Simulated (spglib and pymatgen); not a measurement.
An unreduced description of a crystal follows.

```cif
data_B2Nd2Pt6
_chemical_formula_sum 'B2 Nd2 Pt6'
_space_group_name_H-M_alt 'P 1'
_space_group_IT_number 1
_cell_length_a 6.48389
_cell_length_b 7.62955
_cell_length_c 6.48389
_cell_angle_alpha 148.194
_cell_angle_beta 103.343
_cell_angle_gamma 78.689
loop_
_space_group_symop_operation_xyz
  'x, y, z'
loop_
_atom_site_label
_atom_site_type_symbol
_atom_site_fract_x
_atom_site_fract_y
_atom_site_fract_z
_atom_site_occupancy
B1 B 0.62800 0.29495 0.97037 1
B2 B 0.12800 0.29495 0.47037 1
Nd1 Nd 0.23029 0.79495 0.36808 1
Nd2 Nd 0.73029 0.79495 0.86808 1
Pt1 Pt 0.72175 0.79495 0.37662 1
Pt2 Pt 0.92185 0.29495 0.67652 1
Pt3 Pt 0.22175 0.79495 0.87662 1
Pt4 Pt 0.97175 0.29495 0.12662 1
Pt5 Pt 0.42185 0.29495 0.17652 1
Pt6 Pt 0.47175 0.29495 0.62662 1
```

Problem. What is the symmetry of this crystal? Give space group, standard cell and sites.

Solution. Tetragonal, point group 4mm, Pearson symbol tP5; the primitive cell holds 5 atoms. Sites, in one of the equivalent choices of origin:

Space group P4mm (No. 99); a = 4.021 Å, b = 4.021 Å, c = 5.086 Å, α = 90.00°, β = 90.00°, γ = 90.00°

```json
[
 {"atom": "Nd", "site": "1a", "symmetry": "4mm", "x": "0.0000", "y": "0.0000", "z": "0.9825"},
 {"atom": "B", "site": "1b", "symmetry": "4mm", "x": "0.5000", "y": "0.5000", "z": "0.6870"},
 {"atom": "Pt", "site": "2c", "symmetry": "2mm.", "x": "0.0000", "y": "0.5000", "z": "0.4995"},
 {"atom": "Pt", "site": "1b", "symmetry": "4mm", "x": "0.5000", "y": "0.5000", "z": "0.0993"}
]
```

Structure: Materials Project mp-11597, relaxed with DFT. (spglib and pymatgen; tolerance 0.01 Å.)
